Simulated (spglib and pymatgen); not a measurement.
**Y$_{2}$Mo$_{2}$O$_{7}$: a form to analyse**

```
CELL_PARAMETERS angstrom
      0.00000     5.21174     5.21174
      5.21174     0.00000     5.21174
      5.21174     5.21174     0.00000
ATOMIC_POSITIONS crystal
  Y  0.62500 0.62500 0.62500
  Y  0.62500 0.62500 0.12500
  Y  0.12500 0.62500 0.62500
  Y  0.62500 0.12500 0.62500
  Mo 0.12500 0.12500 0.12500
  Mo 0.12500 0.12500 0.62500
  Mo 0.62500 0.12500 0.12500
  Mo 0.12500 0.62500 0.12500
  O  0.75000 0.75000 0.75000
  O  0.50000 0.50000 0.50000
  O  0.03690 0.46310 0.03690
  O  0.21310 0.78690 0.21310
  O  0.46310 0.03690 0.46310
  O  0.78690 0.21310 0.78690
  O  0.21310 0.78690 0.78690
  O  0.03690 0.46310 0.46310
  O  0.78690 0.21310 0.21310
  O  0.46310 0.03690 0.03690
  O  0.03690 0.03690 0.46310
  O  0.21310 0.21310 0.78690
  O  0.46310 0.46310 0.03690
  O  0.78690 0.78690 0.21310
```

### Question
Give the reciprocal lattice vectors (with 2π) and the volume of the Brillouin zone.

### Answer
rows in 1/Å:
```
-0.6028   0.6028   0.6028
 0.6028  -0.6028   0.6028
 0.6028   0.6028  -0.6028
```

Zone volume 0.8761 Å⁻³.

### Question
Reduce the Γ-centred 7×7×7 Monkhorst–Pack mesh by symmetry and time reversal: how many points are left?

### Answer
20 of 343.

### Question
Which high-symmetry points and path would a band plot use?

### Answer
Several could match; the one computed here: the path of Hinuma et al. (seekpath, lattice type cF2): Γ–X, X–U, K–Γ, Γ–L, L–W, W–X.

```json
[
 {"point": "Γ", "k1": "0.0000", "k2": "0.0000", "k3": "0.0000"},
 {"point": "X", "k1": "0.5000", "k2": "0.0000", "k3": "0.5000"},
 {"point": "U", "k1": "0.6250", "k2": "0.2500", "k3": "0.6250"},
 {"point": "K", "k1": "0.3750", "k2": "0.3750", "k3": "0.7500"},
 {"point": "L", "k1": "0.5000", "k2": "0.5000", "k3": "0.5000"},
 {"point": "W", "k1": "0.5000", "k2": "0.2500", "k3": "0.7500"}
]
```

The structure is the DFT-relaxed one (GGA, GGA+U or r2SCAN) of Materials Project entry mp-18265. By spglib and pymatgen, symprec 0.01 Å.
